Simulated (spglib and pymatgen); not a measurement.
## Al2CuIr: a form to analyse

Al2CuIr: orthorhombic, a = 5.0697 Å, b = 8.0558 Å, c = 5.2031 Å, α = 90.00°, β = 90.00°, γ = 90.00°.

Q: Give the spacings of the planes (322) and (3 -1 1) and the angle between them.

A: d(322) = 1.337 Å, d(3 -1 1) = 1.576 Å, angle between normals 34.0°; both lie in the zone [4 3 -9].

Q: Compute d for (123) and (3 -1 1) and their interplanar angle.

A: d(123) = 1.520 Å, d(3 -1 1) = 1.576 Å, angle between normals 61.9°; both lie in the zone [5 8 -7].

Q: Compute d for (1 -2 1) and (301) and their interplanar angle.

A: d(1 -2 1) = 2.697 Å, d(301) = 1.607 Å, angle between normals 48.2°; both lie in the zone [-1 1 3].

Coordinates from mp-1079890 of the Materials Project (computed, not measured). Analysis: spglib and pymatgen, 0.01 Å.
